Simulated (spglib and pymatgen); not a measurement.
**Dy2SbO2 structure problem**

Input:

```cif
data_Dy2O2Sb
_chemical_formula_sum 'Dy2 Sb1 O2'
_space_group_name_H-M_alt 'P 1'
_space_group_IT_number 1
_cell_length_a 7.16333
_cell_length_b 7.16333
_cell_length_c 7.16333
_cell_angle_alpha 148.985
_cell_angle_beta 148.985
_cell_angle_gamma 44.434
loop_
_space_group_symop_operation_xyz
  'x, y, z'
loop_
_atom_site_label
_atom_site_type_symbol
_atom_site_fract_x
_atom_site_fract_y
_atom_site_fract_z
_atom_site_occupancy
Dy1 Dy 0.33397 0.33397 0.00000 1
Dy2 Dy 0.66603 0.66603 0.00000 1
Sb1 Sb 0.00000 0.00000 0.00000 1
O1 O 0.75000 0.25000 0.50000 1
O2 O 0.25000 0.75000 0.50000 1
```

Question: Reduce this cell to its standard setting and name the space group.

Answer: Tetragonal, point group 4/mmm, Pearson symbol tI10; the primitive cell holds 5 atoms. Sites, in one of the equivalent choices of origin:

Space group I4/mmm (No. 139); a = b = 3.8304 Å, c = 13.2630 Å, α = β = γ = 90.00°

```json
[
 {"atom": "Dy", "site": "4e", "symmetry": "4mm", "x": "0.0000", "y": "0.0000", "z": "0.3340"},
 {"atom": "Sb", "site": "2a", "symmetry": "4/mmm", "x": "0.0000", "y": "0.0000", "z": "0.0000"},
 {"atom": "O", "site": "4d", "symmetry": "-4m2", "x": "0.0000", "y": "0.5000", "z": "0.2500"}
]
```

The structure is the DFT-relaxed one (GGA, GGA+U or r2SCAN) of Materials Project entry mp-1178366. Worked out with spglib and pymatgen to 0.01 Å.
